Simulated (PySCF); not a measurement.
Gas-phase reaction: Sn(OH)2 ⇌ SnO + O + H2

Energies from PySCF (xtb for GFN2), thermal terms from the rigid-rotor harmonic-oscillator model, ideal gas at 1 bar. † marks an energy on the PBE0/def2-TZVP geometry and frequencies; other levels use their own. Open shells (unrestricted): O (multiplicity 3, electronic degeneracy 9); the rest are closed-shell singlets. GFN2 has no spin-polarisation term. Spin-orbit splitting is ignored; it lowers the true energy and changes the entropy of O. B3LYP is the form with VWN-RPA correlation. Sn: scalar-relativistic def2 core potential, no spin-orbit coupling. Sn(OH)2: computed as isolated molecules; such fragments, hydroxides, amides, oligomers or adducts are transient or little studied in the gas. The harmonic model lacks anharmonicity and excited electronic states, which grow with temperature; levels with a mode under 35 cm⁻¹ are left out. Internal rotation in Sn(OH)2 is treated as a harmonic vibration of one conformer, which makes the entropy rough.

ΔH° and ΔS° at 298 K: B3LYP/def2-TZVP† 638 kJ, 229 J/K; BLYP/def2-TZVP† 626 kJ, 229 J/K; GFN2-xTB 1001 kJ, 219 J/K; HF/def2-TZVP† 486 kJ, 229 J/K.

With the heat capacities included, give log10 K (1 bar) at 1000, 1200, 1400, 1600, 2000 K from B3LYP/def2-TZVP†, BLYP/def2-TZVP†, GFN2-xTB, HF/def2-TZVP†.


| T (K) | B3LYP/def2-TZVP† | BLYP/def2-TZVP† | GFN2-xTB | HF/def2-TZVP† |
|---|---|---|---|---|
| 1000 | -21.3 | -20.6 | -40.8 | -13.3 |
| 1200 | -15.7 | -15.2 | -32.1 | -9.1 |
| 1400 | -11.8 | -11.3 | -25.9 | -6.1 |
| 1600 | -8.8 | -8.4 | -21.3 | -3.8 |
| 2000 | -4.7 | -4.3 | -14.8 | -0.7 |
